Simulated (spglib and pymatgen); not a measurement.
Simulated powder pattern, Fe Kα, λ = 1.93735 Å (kinematic, ideal powder, no thermal factors, no anomalous dispersion; the 14 strongest lines at most, above 1 %, up to 2θ = 90°):

```json
[
 {"2θ (°)": "23.50", "I/Imax (%)": "11"},
 {"2θ (°)": "26.28", "I/Imax (%)": "10"},
 {"2θ (°)": "36.59", "I/Imax (%)": "60"},
 {"2θ (°)": "36.93", "I/Imax (%)": "35"},
 {"2θ (°)": "37.06", "I/Imax (%)": "30"},
 {"2θ (°)": "37.35", "I/Imax (%)": "49"},
 {"2θ (°)": "37.42", "I/Imax (%)": "100"},
 {"2θ (°)": "43.65", "I/Imax (%)": "20"},
 {"2θ (°)": "53.71", "I/Imax (%)": "13"},
 {"2θ (°)": "53.99", "I/Imax (%)": "14"},
 {"2θ (°)": "61.23", "I/Imax (%)": "11"},
 {"2θ (°)": "72.59", "I/Imax (%)": "10"},
 {"2θ (°)": "74.12", "I/Imax (%)": "12"},
 {"2θ (°)": "75.07", "I/Imax (%)": "10"}
]
```

**Question.** Which structure gives this pattern?
A) MgCrP2O7, P-1 (No. 2), a = 5.4854 Å, b = 6.5134 Å, c = 7.5167 Å, α = 80.85°, β = 87.06°, γ = 71.80°
B) BaCr2(P2O7)2, P-1 (No. 2), a = 6.2529 Å, b = 6.2825 Å, c = 7.9779 Å, α = 96.61°, β = 101.52°, γ = 105.90°
C) Li2CrP2O7, C2/c (No. 15), a = 15.3372 Å, b = 4.9317 Å, c = 8.7618 Å, α = γ = 90.00°, β = 115.01°
D) Mg2BiPO6, Cmcm (No. 63), a = 7.7766 Å, b = 11.8835 Å, c = 5.2709 Å, α = β = γ = 90.00°

**Answer.** A, MgCrP2O7, P-1 (No. 2), a = 5.4854 Å, b = 6.5134 Å, c = 7.5167 Å, α = 80.85°, β = 87.06°, γ = 71.80°

Other candidates: Li2CrP2O7, DFT-relaxed, Materials Project mp-26965; BaCr2(P2O7)2, DFT-relaxed, Materials Project mp-1192170; Mg2BiPO6, DFT-relaxed, Materials Project mp-555257.

Coordinates from mp-1042039 of the Materials Project (computed, not measured). Analysis: spglib and pymatgen, 0.01 Å.
